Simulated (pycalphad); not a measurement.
An equivalent pycalphad script:

```python
from pycalphad import Database, equilibrium, calculate, variables as v
import numpy as np
db = Database('COST507.tdb')
comps = ['AL', 'MN', 'MG', 'VA']
phases = ['AL11MN4', 'AL12MN', 'AL4MN', 'AL6MN', 'AL8MN5_D810', 'ALMGMN_T', 'ALMG_BETA', 'ALMG_EPS', 'ALMG_GAMMA', 'BCC_A2', 'CBCC_A12', 'CUB_A13', 'FCC_A1', 'HCP_A3', 'LIQUID']
eq = equilibrium(db, comps, phases, {v.X('MN'): 0.1728, v.X('MG'): 0.0023, v.T: np.arange(1650, 349, -50), v.P: 101325, v.N: 1}, output=['HM', 'SM'])
```

CALPHAD calculation (pycalphad, COST 507 light-alloy database (1999)), 1 atm. No gas phase is included, though pure Mg would boil below 1377 °C. The database dates from 1999; later assessments differ in places, in temperatures and in the compounds included. Amounts are mole fractions of atoms. Diffusion is slow at the low end, where real alloys seldom reach equilibrium.

Results at three of the temperatures:

```
T = 1150.00 K, P = 101325 Pa, N = 1 mol of atoms
G = -64707 J/mol, H = 11874 J/mol, S = 66.59 J/(mol K)  (SER reference)
chemical potentials (J/mol): Al -55450, Mn -108439, Mg -98905
phase             fraction      x(Al)      x(Mn)      x(Mg)
AL4MN               0.7598     0.8000     0.2000       none
LIQUID              0.2402     0.9037     0.0868     0.0096
```

```
T = 600.00 K, P = 101325 Pa, N = 1 mol of atoms
G = -35322 J/mol, H = -10804 J/mol, S = 40.86 J/(mol K)  (SER reference)
chemical potentials (J/mol): Al -25172, Mn -83922, Mg -24202
phase             fraction      x(Al)      x(Mn)      x(Mg)
AL4MN               0.5341     0.8000     0.2000       none
AL6MN               0.4619     0.8571     0.1429       none
ALMG_GAMMA          0.0040     0.4287       none     0.5713
```

```
T = 450.00 K, P = 101325 Pa, N = 1 mol of atoms
G = -29772 J/mol, H = -14996 J/mol, S = 32.83 J/(mol K)  (SER reference)
chemical potentials (J/mol): Al -20527, Mn -74092, Mg -15616
phase             fraction      x(Al)      x(Mn)      x(Mg)
AL4MN               0.5299     0.8000     0.2000       none
AL6MN               0.4678     0.8571     0.1429       none
HCP_A3              0.0023     0.0179    1.7e-11     0.9821
```

Changes of the phase set, refined by bisection:

| T (°C) | phases above | phases below |
|---|---|---|
| 968.6 | liquid | AL11MN4 + liquid |
| 917.9 | AL11MN4 + liquid | AL11MN4 + AL4MN + liquid |
| 916.2 | AL11MN4 + AL4MN + liquid | AL4MN + liquid |
| 699.6 | AL4MN + liquid | AL4MN + AL6MN + liquid |
| 461 ± 3 | AL4MN + AL6MN + liquid | AL4MN + AL6MN + ALMG_GAMMA |
| 219.3 | AL4MN + AL6MN + ALMG_GAMMA | AL4MN + AL6MN + hcp |
| 107.8 | AL4MN + AL6MN + hcp | AL11MN4 + AL6MN + hcp |

Database names, with the compositions (at.%) that they take in these runs: AL11MN4: Al 73 Mn 27; AL4MN: Al 80 Mn 20; AL6MN: Al 86 Mn 14; ALMG_GAMMA: Mg 54-59 Al 41-46. HCP_A3 is hcp. An entry "none" or "no" means that the model of the phase leaves that element out.
